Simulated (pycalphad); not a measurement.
Phase fractions of W-6.328Ti (wt.%)

Computed with pycalphad from the COST 507 light-alloy database (1999), at 1 atm. The data set is of 1999 and partly superseded. Phase fractions are per mole of atoms. Kinetics are ignored, which matters at the lower temperatures.

| T (K) | liquid | bcc | hcp |
|---|---|---|---|
| 3450 | 1.000 | - | - |
| 3250 | 0.398 | 0.602 | - |
| 3050 | 0.189 | 0.811 | - |
| 2850 | … | … | - |
| 2650 | - | … | - |
| 650 | - | 0.968 | 0.032 |

Q: What belongs in the gaps?

A: 
- 2850, liquid: 0.081
- 2850, bcc: 0.919
- 2650, bcc: 1.000
